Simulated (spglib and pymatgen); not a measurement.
## Pb$_{4}$SeBr$_{6}$: a form to analyse

Here is the system:

```yaml
crystal:
  lattice:
    - [-2.18723, 8.02308, 5.08612]
    - [2.18723, -8.02308, 5.08612]
    - [2.18723, 8.02308, -5.08612]
  atoms:
    - { symbol: Pb, position: [0.50776, 0.00776, 0.50000] }
    - { symbol: Pb, position: [0.48501, 0.22560, 0.25941] }
    - { symbol: Pb, position: [0.96619, 0.22560, 0.74059] }
    - { symbol: Pb, position: [0.96436, 0.96436, 0.00000] }
    - { symbol: Se, position: [0.78670, 0.28670, 0.50000] }
    - { symbol: Br, position: [0.67203, 0.53598, 0.13605] }
    - { symbol: Br, position: [0.39993, 0.53598, 0.86395] }
    - { symbol: Br, position: [0.08773, 0.71014, 0.37759] }
    - { symbol: Br, position: [0.33255, 0.71014, 0.62241] }
    - { symbol: Br, position: [0.11703, 0.92552, 0.19151] }
    - { symbol: Br, position: [0.73401, 0.92552, 0.80849] }
```

Question: What is the symmetry of this crystal? Give space group, standard cell and sites.

Answer: Orthorhombic, point group mm2, Pearson symbol oI22; the primitive cell holds 11 atoms. Sites, in one of the equivalent choices of origin:

Space group Imm2 (No. 44); a = 4.3745 Å, b = 16.0462 Å, c = 10.1722 Å, α = 90.00°, β = 90.00°, γ = 90.00°

```csv
atom,site,symmetry,x,y,z
Pb,2b,mm2,0.0000,0.5000,0.0078
Pb,4d,m..,0.0000,0.2594,0.2256
Pb,2a,mm2,0.0000,0.0000,0.9644
Se,2b,mm2,0.0000,0.5000,0.2867
Br,4d,m..,0.0000,0.1361,0.5360
Br,4d,m..,0.5000,0.1224,0.2101
Br,4d,m..,0.0000,0.1915,0.9255
```

Coordinates from mp-655489 of the Materials Project (computed, not measured). (spglib and pymatgen; tolerance 0.01 Å.)
